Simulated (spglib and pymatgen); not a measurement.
```yaml
crystal:
  lattice:
    - [5.12951, -2.54325, 0.00000]
    - [5.12951, 2.54325, 0.00000]
    - [-2.62236, 0.00000, 6.67244]
  atoms:
    - { symbol: Ti, position: [0.00000, 0.00000, 0.50000] }
    - { symbol: Ti, position: [0.00000, 0.00000, 0.00000] }
    - { symbol: Fe, position: [0.37095, 0.36341, 0.77414] }
    - { symbol: Fe, position: [0.62905, 0.63659, 0.22586] }
    - { symbol: Fe, position: [0.63659, 0.62905, 0.72586] }
    - { symbol: Fe, position: [0.36341, 0.37095, 0.27414] }
    - { symbol: O, position: [0.80933, 0.19067, 0.25000] }
    - { symbol: O, position: [0.19067, 0.80933, 0.75000] }
    - { symbol: O, position: [0.25059, 0.58833, 0.05165] }
    - { symbol: O, position: [0.74941, 0.41167, 0.94835] }
    - { symbol: O, position: [0.41167, 0.74941, 0.44835] }
    - { symbol: O, position: [0.58833, 0.25059, 0.55165] }
    - { symbol: O, position: [0.33209, 0.03545, 0.15006] }
    - { symbol: O, position: [0.66791, 0.96455, 0.84994] }
    - { symbol: O, position: [0.96455, 0.66791, 0.34994] }
    - { symbol: O, position: [0.03545, 0.33209, 0.65006] }
```

### Question
Compute the reciprocal basis b1, b2, b3 (a_i·b_j = 2π δ_ij).

### Answer
rows in 1/Å:
```
 0.6125  -1.2353   0.2407
 0.6125   1.2353   0.2407
 0.0000   0.0000   0.9417
```

Zone volume 1.425 Å⁻³.

### Question
How many irreducible k-points remain of a Γ-centred 6×6×4 mesh, with time reversal?

### Answer
47 of 144.

The structure is the DFT-relaxed one (GGA, GGA+U or r2SCAN) of Materials Project entry mp-19255. (spglib and pymatgen; tolerance 0.01 Å.)
